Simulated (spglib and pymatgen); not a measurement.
The cell below is in an arbitrary setting: basis, origin, orientation and order of atoms are not standard.

```yaml
crystal:
  lattice:
    - [1.77695, 1.38150, 6.20972]
    - [-3.88055, 3.77558, 3.78326]
    - [0.57880, -6.45580, 1.27061]
  atoms:
    - { symbol: Cr, position: [0.09326, 0.77173, 0.66499] }
    - { symbol: Cs, position: [0.34326, 0.27173, 0.91499] }
    - { symbol: Cs, position: [0.84326, 0.27173, 0.41499] }
    - { symbol: F, position: [0.30191, 0.77173, 0.45634] }
    - { symbol: F, position: [0.30191, 0.35443, 0.45634] }
    - { symbol: F, position: [0.88461, 0.77173, 0.87364] }
    - { symbol: F, position: [0.88461, 0.18903, 0.87364] }
    - { symbol: F, position: [0.88461, 0.77173, 0.45634] }
    - { symbol: F, position: [0.30191, 0.77173, 0.87364] }
    - { symbol: Tl, position: [0.59326, 0.77173, 0.16499] }
```

Q: Reduce this cell to its standard setting and name the space group.

A: Cubic, point group m-3m, Pearson symbol cF40; the primitive cell holds 10 atoms. Sites, in one of the equivalent choices of origin:

Space group Fm-3m (No. 225); a = b = c = 9.3410 Å, α = β = γ = 90.00°

```csv
atom,site,symmetry,x,y,z
Cs,8c,-43m,0.2500,0.2500,0.2500
Cr,4a,m-3m,0.0000,0.0000,0.0000
Tl,4b,m-3m,0.5000,0.5000,0.5000
F,24e,4m.m,0.0000,0.0000,0.2087
```

Coordinates from mp-1112495 of the Materials Project (computed, not measured). Worked out with spglib and pymatgen to 0.01 Å.
